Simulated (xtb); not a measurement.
C$_{7}$H$_{15}$Te, charge +1, singlet, at a GFN2-xTB geometry (a state made from the parent by changing its charge); GFN1-xTB (xtb).

Here is a job for xtb.
```
$ xtb mol.xyz --gfn 1 --chrg 1 --json

# file mol.xyz
23

C      1.61775775     2.04763322    -0.00130895
C      1.76509846     0.59144349     0.13791622
C      3.13143547     0.07015454     0.31152454
Te     0.26328556    -0.77052176     0.07633651
C     -1.69718349     0.35094050    -0.18245205
C     -1.63320134     1.22684012    -1.41776320
C     -2.68121522    -0.79447600    -0.36754900
C     -1.99422934     1.13310199     1.08174803
H      0.67737352     2.41867883     0.39960791
H      1.63951672     2.30553970    -1.06512202
H      2.44980555     2.57348427     0.46520998
H      3.79642204     0.48974127    -0.44721595
H      3.53078659     0.40921877     1.27220879
H      3.18104701    -1.01799004     0.28037633
H     -1.33898655     0.65510504    -2.29657466
H     -0.95489552     2.06702374    -1.29500668
H     -2.62698673     1.63184551    -1.60593413
H     -2.68701596    -1.46035209     0.49632319
H     -3.68616737    -0.39040142    -0.48094845
H     -2.45266194    -1.37563467    -1.26138106
H     -2.97675157     1.59352183     0.98409765
H     -2.01787836     0.48292223     1.95468922
H     -1.27523044     1.93060152     1.25747789
```

Output, abridged:

```
   ID    Z sym.   atoms
    1    6 C      1-3, 5-8
    2   52 Te     4
    3    1 H      9-23

           -------------------------------------------------
          |                Calculation Setup                |
           -------------------------------------------------

           -------------------------------------------------
          |                 G F N 1 - x T B                 |
           -------------------------------------------------

          ...................................................
          :                      SETUP                      :
          :.................................................:
          :  # basis functions                  68          :
          :  # atomic orbitals                  67          :
          :  # shells                           47          :
          :  # electrons                        48          :
          :  # halogen bonds                     0          :
          :  max. iterations                   250          :
          :  Hamiltonian                  GFN1-xTB          :
          :  restarted?                      false          :
          :  GBSA solvation                  false          :
          :  PC potential                    false          :
          :  electronic temp.          300.0000000     K    :
          :  accuracy                    1.0000000          :
          :  -> integral cutoff          0.2500000E+02      :
          :  -> integral neglect         0.1000000E-07      :
          :  -> SCF convergence          0.1000000E-05 Eh   :
          :  -> wf. convergence          0.2000000E-04 e    :
          :  Broyden damping             0.4000000          :
          :  net charge                          1          :
          :  unpaired electrons                  0          :
          ...................................................

 iter      E             dE          RMSdq      gap      omega  full diag
   1    -26.4224606 -0.264225E+02  0.753E+00    2.92       0.0  T
   2    -26.3611178  0.613427E-01  0.550E+00    1.99       1.0  T
   3    -26.2441199  0.116998E+00  0.400E+00    3.80       1.0  T
   4    -26.4997841 -0.255664E+00  0.119E+00    2.80       1.0  T
   5    -26.5331428 -0.333587E-01  0.163E-01    2.20       1.0  T
   6    -26.5337001 -0.557312E-03  0.541E-02    2.29       1.0  T
   7    -26.5335896  0.110554E-03  0.748E-02    2.30       1.0  T
   8    -26.5337085 -0.118882E-03  0.156E-02    2.28       1.3  T
   9    -26.5337100 -0.151219E-05  0.735E-03    2.28       2.8  T
  10    -26.5337112 -0.125919E-05  0.322E-04    2.28      64.8  T
  11    -26.5337112 -0.131336E-08  0.994E-05    2.28     209.8  T
  12    -26.5337112 -0.240071E-09  0.840E-06    2.28    2482.1  T

   *** convergence criteria satisfied after 12 iterations ***

         :::::::::::::::::::::::::::::::::::::::::::::::::::::
         ::                     SUMMARY                     ::
         :::::::::::::::::::::::::::::::::::::::::::::::::::::
         :: total energy             -26.203461485186 Eh    ::
         :: gradient norm              0.016987671942 Eh/a0 ::
         :: HOMO-LUMO gap              2.278064178528 eV    ::
         ::.................................................::
         :: SCC energy               -26.533711232595 Eh    ::
         :: -> electrostatic           0.094595626663 Eh    ::
         :: repulsion energy           0.341692386385 Eh    ::
         :: dispersion energy         -0.011442638976 Eh    ::
         :: halogen bond corr.         0.000000000000 Eh    ::
         :: add. restraining           0.000000000000 Eh    ::
         :: total charge               1.000000000000 e     ::
         :::::::::::::::::::::::::::::::::::::::::::::::::::::

           -------------------------------------------------
          |                Property Printout                |
           -------------------------------------------------

    * Orbital Energies and Occupations

         #    Occupation            Energy/Eh            Energy/eV
      -------------------------------------------------------------
         1        2.0000           -1.3438025             -36.5667
       ...           ...                  ...                  ...
        12        2.0000           -0.7001001             -19.0507
        13        2.0000           -0.6928872             -18.8544
        14        2.0000           -0.6911868             -18.8082
        15        2.0000           -0.6882808             -18.7291
        16        2.0000           -0.6723502             -18.2956
        17        2.0000           -0.6595273             -17.9467
        18        2.0000           -0.6577322             -17.8978
        19        2.0000           -0.6462335             -17.5849
        20        2.0000           -0.6444405             -17.5361
        21        2.0000           -0.6305922             -17.1593
        22        2.0000           -0.6286151             -17.1055
        23        2.0000           -0.6051688             -16.4675
        24        2.0000           -0.6036155             -16.4252 (HOMO)
        25                         -0.5198982             -14.1472 (LUMO)
        26                         -0.4202228             -11.4348
        27                         -0.3842059             -10.4548
        28                         -0.3079219              -8.3790
        29                         -0.2948583              -8.0235
        30                         -0.2711900              -7.3795
        31                         -0.2672738              -7.2729
        32                         -0.2558320              -6.9615
        33                         -0.2417196              -6.5775
        34                         -0.2392146              -6.5094
        35                         -0.2263825              -6.1602
       ...                                ...                  ...
        67                          0.3742340              10.1834
      -------------------------------------------------------------
                  HL-Gap            0.0837173 Eh            2.2781 eV
             Fermi-level           -0.5617569 Eh          -15.2862 eV

  Mulliken/CM5 charges         n(s)   n(p)   n(d)
     1C    -0.09614 -0.24322   1.019  3.077  0.000
     2C     0.11422  0.07085   1.193  2.692  0.000
     3C    -0.09317 -0.23932   1.022  3.072  0.000
     4Te    0.27692  0.30853   1.983  3.784 -0.044
     5C     0.06354  0.02139   1.145  2.791  0.000
     6C    -0.10487 -0.25381   1.019  3.086  0.000
     7C    -0.10245 -0.25120   1.022  3.080  0.000
     8C    -0.10368 -0.25253   1.020  3.084  0.000
     9H     0.07172  0.12515   0.928  0.000  0.000
    10H     0.10265  0.15473   0.897  0.000  0.000
    11H     0.08769  0.14054   0.912  0.000  0.000
    12H     0.09779  0.15007   0.902  0.000  0.000
    13H     0.10331  0.15537   0.897  0.000  0.000
    14H     0.07119  0.12417   0.929  0.000  0.000
    15H     0.05088  0.10390   0.949  0.000  0.000
    16H     0.03843  0.09200   0.962  0.000  0.000
    17H     0.07611  0.12922   0.924  0.000  0.000
    18H     0.05239  0.10543   0.948  0.000  0.000
    19H     0.07258  0.12561   0.927  0.000  0.000
    20H     0.05195  0.10499   0.948  0.000  0.000
    21H     0.07523  0.12831   0.925  0.000  0.000
    22H     0.05350  0.10654   0.946  0.000  0.000
    23H     0.04020  0.09328   0.960  0.000  0.000

Wiberg/Mayer (AO) data.
largest (>0.10) Wiberg bond orders for each atom

 ---------------------------------------------------------------------------
     #   Z sym  total        # sym  WBO       # sym  WBO       # sym  WBO
 ---------------------------------------------------------------------------
     1   6 C    3.989 --     2 C    1.105     9 H    0.963    11 H    0.960
                            10 H    0.916
     2   6 C    3.886 --     4 Te   1.548     3 C    1.110     1 C    1.105
     3   6 C    3.986 --     2 C    1.110    14 H    0.982    12 H    0.935
                            13 H    0.922
     4  52 Te   2.567 --     2 C    1.548     5 C    0.814
     5   6 C    3.918 --     6 C    1.024     8 C    1.024     7 C    1.020
                             4 Te   0.814
     6   6 C    3.991 --     5 C    1.024    15 H    0.985    16 H    0.983
                            17 H    0.964
     7   6 C    3.990 --     5 C    1.020    20 H    0.985    18 H    0.984
                            19 H    0.965
     8   6 C    3.991 --     5 C    1.024    22 H    0.984    23 H    0.981
                            21 H    0.964
     9   1 H    1.006 --     1 C    0.963
    10   1 H    0.996 --     1 C    0.916
    11   1 H    0.994 --     1 C    0.960
    12   1 H    0.991 --     3 C    0.935
    13   1 H    0.992 --     3 C    0.922
    14   1 H    0.999 --     3 C    0.982
    15   1 H    1.002 --     6 C    0.985
    16   1 H    1.004 --     6 C    0.983
    17   1 H    0.996 --     6 C    0.964
    18   1 H    1.000 --     7 C    0.984
    19   1 H    0.993 --     7 C    0.965
    20   1 H    1.000 --     7 C    0.985
    21   1 H    0.996 --     8 C    0.964
    22   1 H    1.002 --     8 C    0.984
    23   1 H    1.004 --     8 C    0.981
 ---------------------------------------------------------------------------

Topologies differ in total number of bonds
Writing topology from bond orders to xtbtopo.mol

 dipole moment from electron density (au)
     X       Y       Z
   0.9686   0.8324  -0.0119  total (Debye):    3.246

           -------------------------------------------------
          | TOTAL ENERGY              -26.203461485186 Eh   |
          | GRADIENT NORM               0.016987671942 Eh/α |
          | HOMO-LUMO GAP               2.278064178528 eV   |
           -------------------------------------------------

normal termination of xtb
```
